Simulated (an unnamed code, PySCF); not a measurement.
Positional isomers: styrene silyl+vinyl. Gas-phase values, no solvent. One relaxed conformer stands for each flexible species; it need not be the lowest. Strings in code marks are SMILES.

Quantity: electronic energy of isomers of C10H12Si relative to `C=C/C=C/c1ccc([SiH3])cc1` (C–C–C–C torsion 180°, C–C–C–C torsion -2°), in kcal/mol. The restricted reference of `C=CC(=C)c1ccc([SiH3])cc1`, `C=CC(=C)c1cccc([SiH3])c1`, `C=CC(=C)c1ccccc1[SiH3]`, `C=C/C(=C/[SiH3])c1ccccc1`, `C=C/C(=C\[SiH3])c1ccccc1`, `C=C/C([SiH3])=C/c1ccccc1`, `C=C/C=C/c1ccc([SiH3])cc1`, `C=C/C=C\c1ccc([SiH3])cc1` and `C=C/C=C/c1ccccc1[SiH3]` is unstable towards unrestricted orbitals.

Level 1: frozen-core MP2/cc-pVDZ // B3LYP-D3(BJ)/def2-SVP (unnamed code)
Level 2: PBE/6-31G* // B3LYP-D3(BJ)/def2-SVP (PySCF)
Level 3: frozen-core MP2/6-31G* // B3LYP-D3(BJ)/def2-SVP (PySCF)
Level 4: HF/STO-3G // B3LYP-D3(BJ)/def2-SVP (PySCF)

```tsv
species	level 1	level 2	level 3	level 4
`C=CC(=C)c1ccccc1[SiH3]` (C–C–C–C torsion -176°, C–C–C–C torsion -110°)	1.12	6.44	?	6.35
`C=CC(=C)c1cccc([SiH3])c1` (C–C–C–C torsion 171°, C–C–C–C torsion 126°)	1.94	?	1.79	4.92
`C=C/C(=C\[SiH3])c1ccccc1` (C–C–C–C torsion -167°, C–C–C–C torsion -127°)	2.15	5.27	?	5.08
`C=C/C([SiH3])=C/c1ccccc1` (C–C–C–Si torsion -10°, C–C–C–C torsion -148°)	?	4.59	?	5.72
`C=C/C=C/c1ccccc1[SiH3]` (C–C–C–C torsion 180°, C–C–C–C torsion -11°)	?	1.30	0.88	2.33
`C=C/C=C\c1ccc([SiH3])cc1` (C–C–C–C torsion 175°, C–C–C–C torsion 148°)	?	?	1.87	3.81
`C=C/C(=C/[SiH3])c1ccccc1` (C–C–C–C torsion -174°, C–C–C–C torsion -118°)	0.79	4.89	0.80	4.90
`C=CC(=C)c1ccc([SiH3])cc1` (C–C–C–C torsion -170°, C–C–C–C torsion -127°)	2.02	5.71	1.86	4.84
```

Question: What belongs in the gaps?

Answer: 
- `C=CC(=C)c1ccccc1[SiH3]` (C–C–C–C torsion -176°, C–C–C–C torsion -110°), level 3: 1.09
- `C=CC(=C)c1cccc([SiH3])c1` (C–C–C–C torsion 171°, C–C–C–C torsion 126°), level 2: 5.81
- `C=C/C(=C\[SiH3])c1ccccc1` (C–C–C–C torsion -167°, C–C–C–C torsion -127°), level 3: 2.07
- `C=C/C([SiH3])=C/c1ccccc1` (C–C–C–Si torsion -10°, C–C–C–C torsion -148°), level 1: 2.93
- `C=C/C([SiH3])=C/c1ccccc1` (C–C–C–Si torsion -10°, C–C–C–C torsion -148°), level 3: 3.14
- `C=C/C=C/c1ccccc1[SiH3]` (C–C–C–C torsion 180°, C–C–C–C torsion -11°), level 1: 0.75
- `C=C/C=C\c1ccc([SiH3])cc1` (C–C–C–C torsion 175°, C–C–C–C torsion 148°), level 1: 2.11
- `C=C/C=C\c1ccc([SiH3])cc1` (C–C–C–C torsion 175°, C–C–C–C torsion 148°), level 2: 3.31
